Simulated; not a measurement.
## Hot Si (diamond structure), 1000 atoms: energy against temperature

The numbers are results of PBE, support functions at accuracy medium on the grid of 420 eV (PAW), not measurements.

Single frames of 1000 atoms drawn from molecular dynamics with an empirical interatomic potential, not with PBE, and scaled to the PBE lattice parameter; each solved once with support functions at the zone centre, smearing at the temperature, classical nuclei, no spin, no spin-orbit coupling. Energies hold the electrons' smearing term. 9 of 10 runs at hand, spread evenly through the series. Second frames and liquids are not counted.

```csv
T (K),energy over the static crystal (meV/atom),fit,residual
100,8.5,8.7,-0.2
200,17.5,17.9,-0.4
450,41.3,42.5,-1.2
600,59.9,58.4,1.5
1000,107.8,105.3,2.5
1200,129.3,131.1,-1.8
1400,155.8,158.5,-2.7
1600,189.5,187.5,2.0
```

Least squares on these 8 rows with b·T + c·T² gives b = 0.08549, c = 1.981e-5; the standard error (residuals over rows less coefficients) is 2.03 meV/atom. It is the least of the forms tried; the others: b·T, 6.71 meV/atom. In units of (3/2)k_B, b is 0.66; it would be 1 for harmonic frames drawn from PBE's own surface.

Q: One run of the series is withheld: T (K) 300. What does the fit predict for it, and what does the run give?

A: The fit gives 27.4 meV/atom; the run gives 26.4 meV/atom. The fit is high by 1.0 meV/atom, within twice its standard error.
